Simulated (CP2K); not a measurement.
A user runs CP2K on Mg (Pm-3m, 1 atom in the cell) and asks whether the run is sound. The aim is a self-consistent single point with DFT LDA (Pade form), GPW, DZVP-MOLOPT-SR-GTH basis, GTH-PADE potentials (GTH_POTENTIALS).

Cell that was meant: a = 3.0196 Å, b = 3.0196 Å, c = 3.0196 Å, α = 90.00°, β = 90.00°, γ = 90.00°.

Part of the input:

```
        ELECTRONIC_TEMPERATURE [K] 1578.21
      &END SMEAR
    &END SCF
    &XC
      &XC_FUNCTIONAL PADE
      &END XC_FUNCTIONAL
    &END XC
```

Output, abridged:

```
 GLOBAL| Method name                                                        CP2K
   [... lines left out ...]
 RS_GRID|   Bounds   3            -30      29                Points:          60

   [... 4 blocks of this kind left out ...]

 Number of electrons:                                                         10
 Number of occupied orbitals:                                                  5
 Number of molecular orbitals:                                                 9

 Number of orbital functions:                                                  9
 Number of independent orbital functions:                                      9
 SCF WAVEFUNCTION OPTIMIZATION

  Step     Update method      Time    Convergence         Total energy    Change
     1 NoMix/Diag. 0.30E+00      -     0.83559311       -53.6667173217 -5.37E+01
     2 Broy./Diag. 0.30E+00      -     0.32904101       -42.3769860419  1.13E+01
     3 Broy./Diag. 0.30E+00      -     0.80162507       -62.1784579677 -1.98E+01
     4 Broy./Diag. 0.30E+00      -     0.09818911       -64.7564110256 -2.58E+00
     5 Broy./Diag. 0.30E+00      -     0.05519393       -64.4575271259  2.99E-01
     6 Broy./Diag. 0.30E+00      -     0.06363423       -63.6533312032  8.04E-01
   [... 4 lines left out ...]
    11 Broy./Diag. 0.30E+00      -     0.00002522       -63.4146166142  2.38E-04
    12 Broy./Diag. 0.30E+00      -     0.00000327       -63.4148249214 -2.08E-04
    13 Broy./Diag. 0.30E+00      -     0.00000072       -63.4148593698 -3.44E-05
    14 Broy./Diag. 0.30E+00      -     0.00000002       -63.4148645409 -5.17E-06
  *** SCF run converged in    14 steps ***

  Overlap energy of the core charge distribution:               0.00000000000000
  Self energy of the core charge distribution:               -133.72619431826124
  Core Hamiltonian energy:                                     40.17452577219815
  Hartree energy:                                              38.45936753893317
  Exchange-correlation energy:                                 -8.32256353381765
  Electronic entropic energy:                                  -0.00000000000000
  Fermi energy:                                                 0.32585265162002

  Total energy:                                               -63.41486454094756
  Total energy (extrapolated to T->0):                        -63.41486454094756

   [... lines left out ...]
 STRESS|                        x                   y                   z
 STRESS|      x       -2.85718654282E+05   8.20093031373E-03   8.20093181332E-03
 STRESS|      y        8.20093031373E-03  -2.85718654282E+05   8.20093202331E-03
 STRESS|      z        8.20093181332E-03   8.20093202331E-03  -2.85718654282E+05
 STRESS| 1/3 Trace                                            -2.85718654282E+05
```

Task: Can these results be used? Check the input.

Result: The run is not sound. The fault is a single k-point for a small metallic cell. One k-point cannot sample the Fermi surface of a small cell. To fix it, use a converged k-point mesh. The run converged in 14 iterations without an error; against the sound input the free energy falls by 7.50 eV/atom and the pressure goes from -0.09 to -28.57 GPa.

The sound input it was made from differs as follows (other fixes are possible):
```diff
+    &KPOINTS
+      SCHEME MONKHORST-PACK 7 7 7
+    &END KPOINTS
```

With that input, the run converged in 10 iterations: free energy E − TS -1718.1097 eV; Fermi level (on the code's own zero) 3.53 eV; pressure -0.09 GPa (DFT LDA (Pade form), GPW, DZVP-MOLOPT-SR-GTH basis, GTH-PADE potentials (GTH_POTENTIALS)).

On the sound input: the starting cell was generated: these elements placed on a structure prototype, without a prior relaxation; it need not be a known phase or ordering of this composition. Its lattice was rescaled by a random factor within 2.5 % of one. Values carry the incompleteness of an atom-centred basis.
